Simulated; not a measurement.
The lowest singlet and triplet of AlF (SMILES [F][Al]); geometries from B3LYP-D3(BJ)/def2-TZVP, each state relaxed from the structure named, with no frequency check.
Singlet (charge 0, multiplicity 1):
```xyz
2

F      0.00000     0.00000    -0.98777
Al     0.00000     0.00000     0.68384
```

A positive gap puts the triplet lower; no zero-point energy. R- takes a restricted singlet. U- takes an unrestricted singlet (broken symmetry where lower, unprojected). The triplet is unrestricted in single-reference levels. Active spaces average the two states.

Cores are frozen in the correlated methods.

Run with an electronic-structure code (Gaussian basis) for Hartree–Fock, density functionals and correlated methods. Each number belongs to the level named beside it.

```csv
level,"gap E(singlet) − E(triplet), vertical, at the singlet's geometry (eV)"
R-SVWN5/def2-TZVPP,-3.402
U-PBE/def2-TZVPP,-3.208
U-wB97X-V/def2-TZVPP,-3.356
R-B2PLYP/def2-TZVPP,-3.338
U-B2PLYP/def2-TZVPP,-3.338
R-MP2/cc-pV(D+d)Z,___
U-CCSD(T)/cc-pV(Q+d)Z,-3.273
"FIC-MRCISD+Q on SA-CASSCF(2,3)/cc-pV(T+d)Z",-3.279
"FIC-MRCISD+Q on SA-CASSCF(2,3)/cc-pV(Q+d)Z",-3.261
```

Question: What belongs in the gaps?

Answer: 
- R-MP2/cc-pV(D+d)Z, gap E(singlet) − E(triplet), vertical, at the singlet's geometry (eV): -3.081

The program is a first-principles code.
